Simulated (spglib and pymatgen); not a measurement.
```
CELL_PARAMETERS angstrom
     -3.73454     4.80657     2.51207
      3.73454    -4.80657     2.51207
      3.73454     4.80657    -2.51207
ATOMIC_POSITIONS crystal
  Dy 0.85534 0.34295 0.19829
  Dy 0.14466 0.65705 0.80171
  Dy 0.64466 0.84295 0.48761
  Dy 0.35534 0.15705 0.51239
  Fe 0.75000 0.75000 0.00000
  Fe 0.25000 0.25000 0.00000
  C  0.62818 0.16271 0.79089
  C  0.37182 0.83729 0.20911
  C  0.87182 0.66271 0.53453
  C  0.12818 0.33729 0.46547
  C  0.57765 0.33510 0.91275
  C  0.42235 0.66490 0.08725
  C  0.92235 0.83510 0.75745
  C  0.07765 0.16490 0.24255
```

Give the reciprocal lattice vectors (with 2π) and the volume of the Brillouin zone.

rows in 1/Å:
```
0.0000  0.6536  1.2506
0.8412  0.0000  1.2506
0.8412  0.6536  0.0000
```

Zone volume 1.375 Å⁻³.

Reduce the Γ-centred 11×11×11 Monkhorst–Pack mesh by symmetry and time reversal: how many points are left?

216 of 1331.

The structure is the DFT-relaxed one (GGA, GGA+U or r2SCAN) of Materials Project entry mp-1104250. (spglib and pymatgen; tolerance 0.01 Å.)
